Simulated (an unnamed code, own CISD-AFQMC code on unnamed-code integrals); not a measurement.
CH4Si, SMILES `C=[SiH2]` (charge 0, multiplicity 1).

Z-matrix (Å, degrees):
```
Si
C 1 1.7009
H 2 1.0823 1 122.25
H 2 1.0823 3 115.50 1 180.00
H 1 1.4730 2 122.63 3 0.00
H 1 1.4730 5 114.74 2 180.00
```
Charge 0, multiplicity 1.

Frozen-core correlation energies in cc-pVDZ at a geometry from B3LYP-D3(BJ)/def2-TZVP, on an HF energy of -329.05830 Ha (<S^2> = 0.00, restricted and unstable towards unrestricted orbitals). Wave-function levels are from the unnamed code, the walk from an own CISD-AFQMC code on the unnamed code integrals (time step 0.005/Ha, trial state from CCSD amplitudes, largest double 0.15).

```
level     correlation energy (mHa)
--------  ------------------------
MP2                         -243.4
CCSD                        -277.5
CCSD(T)                     -287.3
CCSDT(Q)                    -289.0
```

Q: What correlation energy does phaseless AFQMC give, and where does it lie among these levels?

A: -288.7 ± 0.4 mHa (one standard error). AFQMC minus each level: MP2 -45.3 mHa, CCSD -11.2 mHa, CCSD(T) -1.4 mHa, CCSDT(Q) +0.3 mHa.
